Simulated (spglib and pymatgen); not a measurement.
**Cs₂LiNdCl₆: one structure**

```
Cs2LiNdCl6
1.0
    0.00000     5.39023     5.39023
    5.39023     0.00000     5.39023
    5.39023     5.39023     0.00000
Cs Li Nd Cl
2 1 1 6
Direct
  0.75000   0.75000   0.75000
  0.25000   0.25000   0.25000
  0.50000   0.50000   0.50000
  0.00000   0.00000   0.00000
  0.74582   0.25418   0.25418
  0.25418   0.74582   0.74582
  0.25418   0.74582   0.25418
  0.74582   0.25418   0.74582
  0.25418   0.25418   0.74582
  0.74582   0.74582   0.25418
```

Compute the reciprocal basis b1, b2, b3 (a_i·b_j = 2π δ_ij).

rows in 1/Å:
```
-0.5828   0.5828   0.5828
 0.5828  -0.5828   0.5828
 0.5828   0.5828  -0.5828
```

Zone volume 0.7919 Å⁻³.

Reduce the Γ-centred 7×7×7 Monkhorst–Pack mesh by symmetry and time reversal: how many points are left?

20 of 343.

The structure is the DFT-relaxed one (GGA, GGA+U or r2SCAN) of Materials Project entry mp-1111841. (spglib and pymatgen; tolerance 0.01 Å.)
